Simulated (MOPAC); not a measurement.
A run for MOPAC: AM1 on C2H8BN (SMILES BN(C)C), a point of a torsion scan.

```
AM1 1SCF PRECISE CHARGE=0 THREADS=1
C2H8BN

B     -0.86535638 1     1.12356354 1     0.62569495 1
N     -0.20699999 1     0.53475036 1    -0.45523240 1
C     -0.78755471 1    -0.54794998 1    -1.22005078 1
C      1.24008490 1     0.41427438 1    -0.45967783 1
H     -1.91955588 1     1.61042002 1     0.46029801 1
H     -0.21376478 1     1.52667218 1     1.51914391 1
H     -0.41304290 1    -0.54105539 1    -2.24903611 1
H     -1.87078969 1    -0.44361079 1    -1.24040872 1
H     -0.53654210 1    -1.51488756 1    -0.77126588 1
H      1.67918883 1     1.18882178 1     0.16231048 1
H      1.57217026 1    -0.56482249 1    -0.09474152 1
H      1.60826187 1     0.53658831 1    -1.48252424 1
```

Output:

```
*******************************************************************************
 **                                                                           **
 **                              MOPAC v23.2.5                                **
 **                                                                           **
 *******************************************************************************
 ** MOPAC's Digital Object Identifier: https://doi.org/10.5281/zenodo.6511958 **
 **                                                                           **
 ** Please cite the open-source release paper for use of this MOPAC version:  **
 ** J. E. Moussa and J. J. P. Stewart (2026)                                  **
 ** MOPAC: An open-source semiempirical molecular orbital program             **
 ** J. Open Source Softw., 11(119), 8025, https://doi.org/10.21105/joss.08025 **
 *******************************************************************************

                              AM1 CALCULATION RESULTS

 *******************************************************************************
 *  AM1        - The AM1 Hamiltonian to be used
 *
 *
 *
 *                 CHARGE ON SYSTEM = 0
 *
 *
 *
 *  PRECISE    - TIGHTER CRITERIA TO BE USED
 *  1SCF       - DO 1 SCF AND THEN STOP
 *  THREADS=1  - MULTI-THREADING NOT USED
 *  T=         - A TIME OF 172800.0 SECONDS REQUESTED
 *  DUMP=N     - RESTART FILE WRITTEN EVERY 7200.0 SECONDS REQUESTED
 *******************************************************************************
AM1 1SCF PRECISE CHARGE=0 THREADS=1
 C2H8BN

   ATOM   CHEMICAL          X               Y               Z
  NUMBER   SYMBOL      (ANGSTROMS)     (ANGSTROMS)     (ANGSTROMS)

     1       B         -0.86535638  *   1.12356354  *   0.62569495  *
     2       N         -0.20699999  *   0.53475036  *  -0.45523240  *
     3       C         -0.78755471  *  -0.54794998  *  -1.22005078  *
     4       C          1.24008490  *   0.41427438  *  -0.45967783  *
     5       H         -1.91955588  *   1.61042002  *   0.46029801  *
     6       H         -0.21376478  *   1.52667218  *   1.51914391  *
     7       H         -0.41304290  *  -0.54105539  *  -2.24903611  *
     8       H         -1.87078969  *  -0.44361079  *  -1.24040872  *
     9       H         -0.53654210  *  -1.51488756  *  -0.77126588  *
    10       H          1.67918883  *   1.18882178  *   0.16231048  *
    11       H          1.57217026  *  -0.56482249  *  -0.09474152  *
    12       H          1.60826187  *   0.53658831  *  -1.48252424  *



          CARTESIAN COORDINATES

    NO.       ATOM           X           Y           Z

     1         B         -0.8654      1.1236      0.6257
     2         N         -0.2070      0.5348     -0.4552
     3         C         -0.7876     -0.5479     -1.2201
     4         C          1.2401      0.4143     -0.4597
     5         H         -1.9196      1.6104      0.4603
     6         H         -0.2138      1.5267      1.5191
     7         H         -0.4130     -0.5411     -2.2490
     8         H         -1.8708     -0.4436     -1.2404
     9         H         -0.5365     -1.5149     -0.7713
    10         H          1.6792      1.1888      0.1623
    11         H          1.5722     -0.5648     -0.0947
    12         H          1.6083      0.5366     -1.4825

  H: (AM1): M.J.S. DEWAR ET AL, J. AM. CHEM. SOC. 107 3902-3909 (1985)
  B: (AM1): M.J.S. DEWAR ET AL, ORGANOMETALLICS, 7, 513-521 (1988)
  C: (AM1): M.J.S. DEWAR ET AL, J. AM. CHEM. SOC. 107 3902-3909 (1985)
  N: (AM1): M.J.S. DEWAR ET AL, J. AM. CHEM. SOC. 107 3902-3909 (1985)

           Empirical Formula: C2 H8 N B  =    12 atoms



      MOLECULAR POINT GROUP   :   C1


      RHF CALCULATION, NO. OF DOUBLY OCCUPIED LEVELS = 12


 -------------------------------------------------------------------------------
 AM1 1SCF PRECISE CHARGE=0 THREADS=1
 C2H8BN



     1SCF WAS SPECIFIED, SO BFGS WAS NOT USED
     SCF FIELD WAS ACHIEVED


                              AM1 CALCULATION
                                                       MOPAC v23.2.5 Linux




          FINAL HEAT OF FORMATION =         -1.12266 KCAL/MOL =      -4.69720 KJ/MOL


          COSMO AREA              =        110.55 SQUARE ANGSTROMS
          COSMO VOLUME            =         96.58 CUBIC ANGSTROMS

          IONIZATION POTENTIAL    =          9.625288 EV
          HOMO LUMO ENERGIES (EV) =         -9.625  2.027
          NO. OF FILLED LEVELS    =         12
          MOLECULAR WEIGHT        =         56.9019         POINT GROUP:  C1

          MOLECULAR DIMENSIONS (Angstroms)

            Atom       Atom       Distance
            H     7    H     6     4.30284
            H     5    H    11     3.91866
            H     9    H    12     2.83379


          SCF CALCULATIONS        =          1





   ATOM   CHEMICAL          X               Y               Z
  NUMBER   SYMBOL      (ANGSTROMS)     (ANGSTROMS)     (ANGSTROMS)

     1       B         -0.86535638  *   1.12356354  *   0.62569495  *
     2       N         -0.20699999  *   0.53475036  *  -0.45523240  *
     3       C         -0.78755471  *  -0.54794998  *  -1.22005078  *
     4       C          1.24008490  *   0.41427438  *  -0.45967783  *
     5       H         -1.91955588  *   1.61042002  *   0.46029801  *
     6       H         -0.21376478  *   1.52667218  *   1.51914391  *
     7       H         -0.41304290  *  -0.54105539  *  -2.24903611  *
     8       H         -1.87078969  *  -0.44361079  *  -1.24040872  *
     9       H         -0.53654210  *  -1.51488756  *  -0.77126588  *
    10       H          1.67918883  *   1.18882178  *   0.16231048  *
    11       H          1.57217026  *  -0.56482249  *  -0.09474152  *
    12       H          1.60826187  *   0.53658831  *  -1.48252424  *

                             CARTESIAN COORDINATES

   1    B       -0.865356380     1.123563540     0.625694950
   2    N       -0.206999990     0.534750360    -0.455232400
   3    C       -0.787554710    -0.547949980    -1.220050780
   4    C        1.240084900     0.414274380    -0.459677830
   5    H       -1.919555880     1.610420020     0.460298010
   6    H       -0.213764780     1.526672180     1.519143910
   7    H       -0.413042900    -0.541055390    -2.249036110
   8    H       -1.870789690    -0.443610790    -1.240408720
   9    H       -0.536542100    -1.514887560    -0.771265880
  10    H        1.679188830     1.188821780     0.162310480
  11    H        1.572170260    -0.564822490    -0.094741520
  12    H        1.608261870     0.536588310    -1.482524240


           Empirical Formula: C2 H8 N B  =    12 atoms



      MOLECULAR POINT GROUP   :   C1


                  EIGENVALUES
 -37.61119 -28.65215 -25.86186 -20.24121 -16.09243 -15.83464 -15.23554 -13.30715
 -12.79863 -12.70385 -11.24556  -9.62529   2.02741   2.74372   3.98873   4.22979
   4.30763   4.50235   4.66094   4.74431   4.85575   5.38573   6.76063   7.47800


              NET ATOMIC CHARGES AND DIPOLE CONTRIBUTIONS

  ATOM NO.   TYPE          CHARGE      No. of ELECS.   s-Pop       p-Pop
    1          B           0.168918        2.8311     1.21572     1.61536
    2          N          -0.316460        5.3165     1.51078     3.80568
    3          C          -0.084362        4.0844     1.21440     2.86997
    4          C          -0.100209        4.1002     1.21827     2.88194
    5          H          -0.033192        1.0332     1.03319
    6          H          -0.066715        1.0667     1.06671
    7          H           0.075788        0.9242     0.92421
    8          H           0.084124        0.9159     0.91588
    9          H           0.056194        0.9438     0.94381
   10          H           0.086172        0.9138     0.91383
   11          H           0.054979        0.9450     0.94502
   12          H           0.074763        0.9252     0.92524
 DIPOLE           X         Y         Z       TOTAL
 POINT-CHG.     0.346    -0.874    -0.663     1.150
 HYBRID         0.224    -0.502     0.051     0.552
 SUM            0.570    -1.376    -0.612     1.610


          ATOMIC ORBITAL ELECTRON POPULATIONS

     Atom    s        px        py        pz
    1  B   1.21572   0.68067   0.36782   0.56687
    2  N   1.51078   1.06413   1.39102   1.35054
    3  C   1.21440   0.99786   0.90289   0.96922
    4  C   1.21827   0.85213   1.01030   1.01950
    5  H   1.03319
    6  H   1.06671
    7  H   0.92421
    8  H   0.91588
    9  H   0.94381
   10  H   0.91383
   11  H   0.94502
   12  H   0.92524

 **********************
 *                    *
 * JOB ENDED NORMALLY *
 *                    *
 **********************




 == MOPAC DONE ==
```

The run finished.

Cost: very roughly 0.05 core-seconds.
